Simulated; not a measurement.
Output of an unnamed-code run (abridged):

```
WARN dft: RAYON_NUM_THREADS=1 ignored (pool sized by the plan → 1); use --threads N
Pseudopotentials: kind: paw
Pseudopotential: Na, paw, valence charge 9
Pseudopotential: F, paw, valence charge 7
Crystal: 2 atoms, lattice volume = 25.037 Å³
Basis set: ecut = 420 eV, 531 PW (Γ), exchange–correlation on 48×48×48 points (8 copies of the dense FFT grid, shifted against one another)
Bands: 12, of which v1, the nominal top of the filled ones, is band 8 counted from 1 (7 counted from 0)
Symmetry: 8 space group operations
Space group: I4mm (ITA 107), of the structure as read, at distance tolerance 2.9e-5 Å
k-points: 75 of 729 (time reversal used)
Initial density: superposition of atomic densities (neutral atoms: chi_scale 0, normalization atom), corrected by the library's trained network
Initial wavefunctions: pseudopotential atomic-orbital guess
Eigensolver: davidson
Functional: x = pbe(κ = 0.804, μ = 0.2195149727645171), c = pbe(β = 0.06672455060314922)
SCF iter   1: F=—  HF=-2297.423614 eV  |F-HF|=—  |Δ(HF+E_count)|=         —  Δρ=7.64e-4  dr2=9.65e-5  ethr=1.77e-3  ⟨swp⟩=5.9  Hψ=5149  notcnv=0
all-band conjugate gradients solve this SCF's bands
preconditioner: auto → none
SCF iter   2: F=—  HF=-2297.423294 eV  |F-HF|=—  |Δ(HF+E_count)|=   3.21e-4  Δρ=1.05e-3  dr2=1.55e-4  ethr=6.03e-7  ⟨swp⟩=2.3  Hψ=2442  notcnv=0
SCF iter   3: F=—  HF=-2297.423264 eV  |F-HF|=—  |Δ(HF+E_count)|=   2.94e-5  Δρ=3.44e-4  dr2=1.43e-5  ethr=6.03e-7  ⟨swp⟩=2.0  Hψ=1134  notcnv=0
SCF iter   4: F=—  HF=-2297.423279 eV  |F-HF|=—  |Δ(HF+E_count)|=   1.48e-5  Δρ=3.81e-5  dr2=1.25e-7  ethr=8.91e-8  ⟨swp⟩=2.2  Hψ=1185  notcnv=0
SCF iter   5: F=—  HF=-2297.423280 eV  |F-HF|=—  |Δ(HF+E_count)|=   1.18e-6  Δρ=4.35e-5  dr2=3.26e-7  ethr=7.81e-10  ⟨swp⟩=2.0  Hψ=1453  notcnv=0
SCF iter   6: F=-2297.423280 eV  HF=-2297.423280 eV  |F-HF|=3.76e-8  |Δ(HF+E_count)|=   8.56e-8  Δρ=1.54e-5  dr2=4.16e-8  ethr=6.25e-10  ⟨swp⟩=2.0  Hψ=2915  notcnv=0
SCF 1 converged in 6 iterations: F = -2297.423280 eV  dr2 = 4.16e-8
SCF converged after 6 iterations
Free energy (F): -2297.423280 eV
Harris-Foulkes:  -2297.423280 eV  (|F-HF|=3.76e-8)
Internal energy: -2297.423280 eV  (E = F + TS)
E sigma→0 (E₀):  -2297.423280 eV
Fermi energy:    4.118819 eV
--- Per-component energies (eV) ---
  E_band       = -234.314368
  E_kinetic    = 329.205227
  E_local      = -1697.108689  (includes V_loc(G=0)·N_el)
  E_nonlocal   = 188.698597
  E_hartree    = 602.377535
  E_xc         = -120.192865
  E_vxc        = -154.173964  (∫ρ·V_xc dr)
  E_paw        = -463.637380  (= ΣΔE_a)
  E_vpaw       = -105.686265  (= ΣTr[D̂ρ^β])
  E_aug_tail   = 0.002011  (compensation charges beyond the density's cutoff)
  E_ewald      = -1136.767716
  E_smearing   = -0.000000  (= −TS)
  E_closure    = 0.000000  (closes the sum)
  Σ components = -2297.423280   (vs F -2297.423280, Δ=0.00e0)
--- Forces (eV/Å), atoms counted from 1 ---
  atom   1  Na    -0.00000000     0.00000000    -0.11604827
  atom   2  F      0.00000000     0.00000000     0.11604955
  max |Σ_I F_I| component: 1.28e-6 eV/Å
--- Stress (GPa, compression-positive) ---
        1.771123       0.000000       0.000000
        0.000000       1.771123      -0.000000
        0.000000       0.000000       2.049823
  P = ⅓ Tr σ = 1.8640 GPa (18.640 kbar)
  The stress holds the Pulay correction. Without it, at fixed plane waves, as pw.x and ABINIT print it: P = 1.4100 GPa
--- Band table (eV; the first three rows and the last of 75) ---
  k-point 0: bands = ["-46.1243", "-18.1888", "-17.9893", "-17.9893", "-17.9787", "0.9710", "0.9712", "0.9712", "7.2528", "19.9177", "19.9215", "19.9215"]
  k-point 1: bands = ["-46.1228", "-18.3665", "-17.9910", "-17.9907", "-17.7861", "0.7363", "0.9417", "0.9417", "7.6870", "18.4392", "20.1058", "20.1084"]
  k-point 2: bands = ["-46.1190", "-18.5780", "-17.9945", "-17.9942", "-17.5372", "0.2227", "0.8677", "0.8678", "8.7766", "16.5237", "20.5478", "20.5510"]
  k-point 74: bands = ["-46.1076", "-18.2410", "-18.1092", "-18.0379", "-17.7523", "-0.2433", "0.4689", "0.5786", "14.0633", "14.2329", "14.7866", "20.3676"]
```

The structure:

```
CELL_PARAMETERS angstrom
      0.00000     2.32194     2.32194
      2.32194     0.00000     2.32194
      2.32194     2.32194     0.00000
ATOMIC_POSITIONS crystal
  Na 0.01077 0.01077 0.98923
  F  0.50000 0.50000 0.50000
```

**Question.** Reconstruct the input of this run.

**Answer.** Other spellings and defaults could give the same log, and not every line can be read from it. The input that was run (DFT, PBE, plane waves, default PAW files):

Input for the unnamed code:
```yaml
crystal:
  lattice:
    - [0.000000, 2.321945, 2.321945]
    - [2.321945, 0.000000, 2.321945]
    - [2.321945, 2.321945, 0.000000]
  atoms:
    - { symbol: Na, position: [0.010767, 0.010767, -0.010767] }
    - { symbol: F, position: [0.500000, 0.500000, 0.500000] }
basis:
  ecutwfc: 420.0 eV
kpoints:
  mp_grid: { grid: [9, 9, 9] }
hamiltonian:
  xc: pbe
  pseudopotentials: { kind: paw }
scf:
  occupations: { method: fermi_dirac, width: 0.01 eV }
output:
  forces: true
  eigenvalues: true
  stress: true
```

The starting cell has typed, rounded lattice constants, without a prior relaxation at this level. Its lattice was rescaled by up to half a per cent. One atom was moved a little off its site on purpose. The unnamed code's pressure includes its estimate of the finite-basis (Pulay) stress.

The unnamed code is an electronic-structure program.
